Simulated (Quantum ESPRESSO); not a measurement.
Field gradients of Ca₃AsCl₃ from PBE PAW (JTH datasets; density from pw.x of a modified build of Quantum ESPRESSO, gradients reconstructed from it by a script). The input of pw.x:

```
&CONTROL
  calculation = 'scf'
  prefix = 'x'
  pseudo_dir = './pseudo'
  outdir = './out'
  tprnfor = .true.
/
&SYSTEM
  ibrav = 0
  nat = 7
  ntyp = 3
  ecutwfc = 50
  ecutrho = 200
  occupations = 'fixed'
  nbnd = 37
/
&ELECTRONS
  conv_thr = 1e-11
/
ATOMIC_SPECIES
Ca 40.078 Ca.GGA_PBE-JTH.UPF
As 74.922 As.GGA_PBE-JTH.UPF
Cl 35.450 Cl.GGA_PBE-JTH.UPF
CELL_PARAMETERS angstrom
    5.756170000000     0.000000000000     0.000000000000
    0.000000000000     5.756170000000     0.000000000000
    0.000000000000     0.000000000000     5.756170000000
ATOMIC_POSITIONS crystal
Ca     0.500000000000     0.000000000000     0.000000000000
Ca     0.000000000000     0.500000000000     0.000000000000
Ca     0.000000000000     0.000000000000     0.500000000000
As     0.000000000000     0.000000000000     0.000000000000
Cl     0.500000000000     0.000000000000     0.500000000000
Cl     0.000000000000     0.500000000000     0.500000000000
Cl     0.500000000000     0.500000000000     0.000000000000
K_POINTS automatic
4 4 4 0 0 0
```
The geometry is a computed Materials Project entry, not a measured one. It is Ca3AsCl3 in Pm-3m; whether this form has been observed was not checked. Stability against distortions was not tested.

Vzz is the sum of three terms, each taken along its main axis: the smooth valence density, the ions (nucleus and frozen core) with the augmentation charges of all other spheres, and the all-electron minus smooth density in the atom's own sphere. The split hangs on the datasets.  Cores are frozen. Against all-electron runs on small test molecules, this scheme's |Vzz| missed by −3 to −9 % on Cl. Ca had no test against all-electron runs.

| site | smooth valence density | ions and other spheres | own sphere | Vzz (a.u.) |
|---|---|---|---|---|
| Ca (atoms 1, 2, 3) | -0.013 | 0.019 | ___ | ___ |
| Cl (atoms 5, 6, 7) | 0.168 | -0.206 | ___ | ___ |

Problem. Complete the blanks.

Solution. 
- Ca (atoms 1, 2, 3), own sphere: -0.521
- Ca (atoms 1, 2, 3), Vzz (a.u.): -0.515
- Cl (atoms 5, 6, 7), own sphere: -0.568
- Cl (atoms 5, 6, 7), Vzz (a.u.): -0.606
